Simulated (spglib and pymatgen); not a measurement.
Space group I4/mcm (No. 140); a = b = 7.6264 Å, c = 10.9020 Å, α = β = γ = 90.00°

| atom | site | symmetry | x | y | z |
|---|---|---|---|---|---|
| Cs | 4b | -42m | 0.0000 | 0.5000 | 0.2500 |
| Ca | 4c | 4/m.. | 0.0000 | 0.0000 | 0.0000 |
| Cl | 8h | m.2m | 0.2759 | 0.2241 | 0.0000 |
| Cl | 4a | 422 | 0.0000 | 0.0000 | 0.2500 |

### Question
Compute the powder pattern for Mo Kα radiation (λ = 0.71073 Å).

### Answer
Simulated powder pattern, Mo Kα, λ = 0.71073 Å (kinematic, ideal powder, no thermal factors, no anomalous dispersion; the 30 strongest lines at most, above 1 %, up to 2θ = 45°):

| 2θ (°) | d (Å) | I/Imax (%) | hkl |
|---|---|---|---|
| 7.56 | 5.393 | 11 | (110) |
| 10.64 | 3.834 | 78 | (112) |
| 10.69 | 3.813 | 42 | (200) |
| 13.06 | 3.125 | 100 | (202) |
| 14.98 | 2.726 | 37 | (004) |
| 15.15 | 2.696 | 68 | (220) |
| 18.44 | 2.217 | 21 | (204) |
| 18.54 | 2.205 | 43 | (312) |
| 21.37 | 1.917 | 50 | (224) |
| 21.48 | 1.907 | 23 | (400) |
| 23.82 | 1.722 | 9.6 | (116) |
| 24.03 | 1.707 | 7.7 | (332) |
| 24.06 | 1.705 | 12 | (420) |
| 25.02 | 1.640 | 16 | (206) |
| 25.22 | 1.628 | 26 | (422) |
| 26.30 | 1.562 | 25 | (404) |
| 28.35 | 1.451 | 13 | (316) |
| 28.46 | 1.446 | 14 | (424) |
| 28.53 | 1.442 | 10 | (512) |
| 30.57 | 1.348 | 7.2 | (440) |
| 32.45 | 1.272 | 10 | (532) |
| 33.21 | 1.243 | 11 | (426) |
| 33.98 | 1.216 | 12 | (228) |
| 34.20 | 1.208 | 10 | (444) |
| 34.28 | 1.206 | 9.5 | (620) |
| 37.39 | 1.109 | 8.2 | (408) |
| 37.60 | 1.103 | 14 | (624) |
| 39.00 | 1.065 | 5.2 | (428) |
| 39.12 | 1.062 | 5.6 | (536) |
| 39.25 | 1.058 | 5.8 | (712)+(552) |

Coordinates from mp-1206863 of the Materials Project (computed, not measured). Worked out with spglib and pymatgen to 0.01 Å.
